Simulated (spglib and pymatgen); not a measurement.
**CeZn2Ni3: one structure**

A powder of CeZn2Ni3 is hexagonal.

Simulated powder pattern, Cu Kα, λ = 1.54184 Å (kinematic, ideal powder, no thermal factors, no anomalous dispersion; the 18 strongest lines at most, above 1 %, up to 2θ = 90°):

```
2θ (°)  I/Imax (%)
------  ----------
22.98          4.6
30.59           35
34.85           33
40.46           32
42.16          100
46.97           23
47.04           10
59.80           14
59.86          9.9
62.49          5.9
63.68           16
67.51           23
73.58           17
76.96          2.4
81.70          5.5
81.75          4.1
83.91           13
87.51          3.3
```

Index the lines and give the lattice centring and cell parameters.

Centring P, a = b = 5.149 Å, c = 3.869 Å, α = β = 90.00°, γ = 120.00°. Lines: 22.98° (0001), 30.59° (1 0 -1 1), 34.85° (1 1 -2 0), 40.46° (2 0 -2 0), 42.16° (1 1 -2 1), 46.97° (0002), 47.04° (2 0 -2 1), 59.80° (1 1 -2 2), 59.86° (2 1 -3 1), 62.49° (3 0 -3 0), 63.68° (2 0 -2 2), 67.51° (3 0 -3 1), 73.58° (2 2 -4 0), 76.96° (1 0 -1 3), 81.70° (3 0 -3 2), 81.75° (3 1 -4 1), 83.91° (1 1 -2 3), 87.51° (4 0 -4 0). The structure behind the pattern has space group P6/mmm (No. 191); the lines alone need not fix it.

Coordinates from mp-1226538 of the Materials Project (computed, not measured). Worked out with spglib and pymatgen to 0.01 Å.
